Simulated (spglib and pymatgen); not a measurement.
Space group R-3m, hexagonal axes (No. 166); a = 3.066 Å, b = 3.066 Å, c = 37.747 Å, α = 90.00°, β = 90.00°, γ = 120.00°

```csv
atom,site,symmetry,x,y,z
Ti,6c,3m,0.0000,0.0000,0.0993
Ti,6c,3m,0.0000,0.0000,0.3003
W,3b,-3m,0.0000,0.0000,0.5000
C,6c,3m,0.0000,0.0000,0.4000
C,3a,-3m,0.0000,0.0000,0.0000
C,6c,3m,0.0000,0.0000,0.2001
```

**Question.** Which lines does a powder of this crystal give with Cu Kα radiation (λ = 1.54184 Å)?

**Answer.** Simulated powder pattern, Cu Kα, λ = 1.54184 Å (kinematic, ideal powder, no thermal factors, no anomalous dispersion; the 30 strongest lines at most, above 1 %, up to 2θ = 90°):

| 2θ (°) | I/Imax (%) | hkl |
|---|---|---|
| 7.03 | 100 | (0003) |
| 14.08 | 24 | (0006) |
| 21.18 | 10 | (0009) |
| 28.37 | 5.5 | (0 0 0 12) |
| 33.84 | 9.9 | (1 0 -1 1) |
| 34.10 | 9.9 | (0 1 -1 2) |
| 35.11 | 9.1 | (1 0 -1 4) |
| 35.68 | 16 | (0 0 0 15) |
| 35.85 | 47 | (0 1 -1 5) |
| 37.76 | 7.9 | (1 0 -1 7) |
| 38.92 | 6.6 | (0 1 -1 8) |
| 41.58 | 54 | (1 0 -1 10) |
| 43.07 | 5.3 | (0 1 -1 11) |
| 46.33 | 4.0 | (1 0 -1 13) |
| 48.09 | 4.1 | (0 1 -1 14) |
| 51.84 | 3.2 | (1 0 -1 16) |
| 53.82 | 3.2 | (0 1 -1 17) |
| 57.98 | 2.4 | (1 0 -1 19) |
| 60.15 | 17 | (0 1 -1 20) |
| 60.38 | 16 | (1 1 -2 0) |
| 60.87 | 4.0 | (1 1 -2 3) |
| 62.34 | 3.8 | (1 1 -2 6) |
| 64.74 | 3.5 | (1 1 -2 9) |
| 68.03 | 3.2 | (1 1 -2 12) |
| 71.94 | 6.2 | (1 0 -1 25) |
| 72.15 | 12 | (1 1 -2 15) |
| 72.25 | 6.1 | (2 0 -2 5) |
| 75.57 | 2.7 | (0 0 0 30) |
| 75.98 | 8.1 | (0 2 -2 10) |
| 77.06 | 2.0 | (1 1 -2 18) |

The structure is the DFT-relaxed one (GGA, GGA+U or r2SCAN) of Materials Project entry mp-1217128. By spglib and pymatgen, symprec 0.01 Å.
